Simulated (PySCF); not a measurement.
Gas-phase reaction: H3SiOH + 3 O → SiO(OH)2 + H2O

Method: PySCF energies plus ideal-gas RRHO corrections (1 bar). † marks an energy on the PBE0/def2-TZVP geometry and frequencies. MP2 freezes the core. Open shells (unrestricted): O (multiplicity 3, electronic degeneracy 9); the rest are closed-shell singlets. Spin-orbit splitting is ignored; it lowers the true energy and changes the entropy of O. H3SiOH, SiO(OH)2: computed as isolated molecules; such fragments, hydroxides, amides, oligomers or adducts are transient or little studied in the gas. MP2 isn't extrapolated to the basis-set limit; its ΔH°(298 K) is -1407.8 kJ in def2-SVP and -1566.8 kJ in def2-TZVPP. The harmonic model lacks anharmonicity and excited electronic states, which grow with temperature; levels with a mode under 35 cm⁻¹ are left out. Internal rotation in H3SiOH, SiO(OH)2 is treated as a harmonic vibration of one conformer, which makes the entropy rough.

ΔH° and ΔS° at 298 K: HF/def2-TZVP† -807 kJ, -263 J/K; MP2/def2-SVP† -1408 kJ, -263 J/K; MP2/def2-TZVPP† -1567 kJ, -263 J/K.

Task: With the heat capacities included, give log10 K (1 bar) at 500, 600, 800, 1400, 1600 K from HF/def2-TZVP†, MP2/def2-SVP†, MP2/def2-TZVPP†.

Result: 
```tsv
T (K)	HF/def2-TZVP†	MP2/def2-SVP†	MP2/def2-TZVPP†
500	70.5	133.3	149.9
600	56.4	108.7	122.6
800	38.7	78.0	88.4
1400	15.9	38.3	44.2
1600	12.0	31.6	36.8
```
